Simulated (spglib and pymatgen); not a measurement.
A powder of Er is cubic.

Simulated powder pattern, Cu Kα, λ = 1.54184 Å (kinematic, ideal powder, no thermal factors, no anomalous dispersion; the 18 strongest lines at most, above 1 %, up to 2θ = 90°):

```
2θ (°)  I/Imax (%)
------  ----------
31.24          100
36.22           51
52.16           36
62.07           43
65.16           12
76.89          5.8
85.30           18
88.08           17
```

Task: Index the lines and give the lattice centring and cell parameters.

Result: With 1/d² = (h² + k² + l²)/a², the values of sin²θ stand in the ratios 3 : 4 : 8 : 11 : 12 : 16 : 19 : 20. Centring F, a = 4.960 Å, b = 4.960 Å, c = 4.960 Å, α = 90.00°, β = 90.00°, γ = 90.00°. Lines: 31.24° (111), 36.22° (200), 52.16° (220), 62.07° (311), 65.16° (222), 76.89° (400), 85.30° (331), 88.08° (420). The structure behind the pattern has space group Fm-3m (No. 225); the lines alone need not fix it.

Coordinates from mp-10752 of the Materials Project (computed, not measured). By spglib and pymatgen, symprec 0.01 Å.
